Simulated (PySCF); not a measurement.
Al(AsH2)(F)(Me) (CH₅AlAsF), SMILES [CH3][Al]([F])[AsH2].

Geometry optimised at B3LYP-D3(BJ)/def2-SVP. The structure was generated by enumeration; whether it is a known compound was not checked.

Computed with PySCF with TDA-CAM-B3LYP/def2-SVPD.

Vertical excitations. Isolated molecule, no solvent.

| state | energy (eV) | λ (nm) | f | main pairs |
|---|---|---|---|---|
| S1 | 5.28 | 235 | 0.006 | HOMO→LUMO+1 84 % |
| S2 | 5.80 | 214 | 0.213 | HOMO→LUMO 79 % |
| S3 | 6.00 | 207 | 0.034 | HOMO→LUMO+2 89 % |
| S4 | 6.75 | 184 | 0.010 | HOMO−1→LUMO+1 52 %, HOMO→LUMO+3 43 % |
| S5 | 7.02 | 177 | 0.200 | HOMO−1→LUMO 31 %, HOMO→LUMO+3 29 %, HOMO−1→LUMO+1 17 % |
| S6 | 7.15 | 173 | 0.053 | HOMO−1→LUMO 54 %, HOMO−1→LUMO+1 15 %, HOMO→LUMO+3 14 % |
| S7 | 7.55 | 164 | 0.069 | HOMO→LUMO+5 57 %, HOMO−1→LUMO+2 12 %, HOMO→LUMO+4 10 % |
| S8 | 7.77 | 160 | 0.196 | HOMO→LUMO+4 61 % |
| S9 | 7.94 | 156 | 0.136 | HOMO−1→LUMO+2 44 %, HOMO−2→LUMO+1 29 %, HOMO→LUMO+5 9 % |
| S10 | 7.96 | 156 | 0.055 | HOMO−2→LUMO+1 60 %, HOMO−1→LUMO+2 20 % |
| T1 | 4.65 | 266 | 0 | HOMO→LUMO+1 93 % |
| T2 | 5.19 | 239 | 0 | HOMO→LUMO 82 % |
| T3 | 5.45 | 227 | 0 | HOMO→LUMO+2 86 % |
| T4 | 5.95 | 208 | 0 | HOMO→LUMO+3 68 %, HOMO−1→LUMO+1 12 % |
Triplets are in the Tamm–Dancoff approximation.
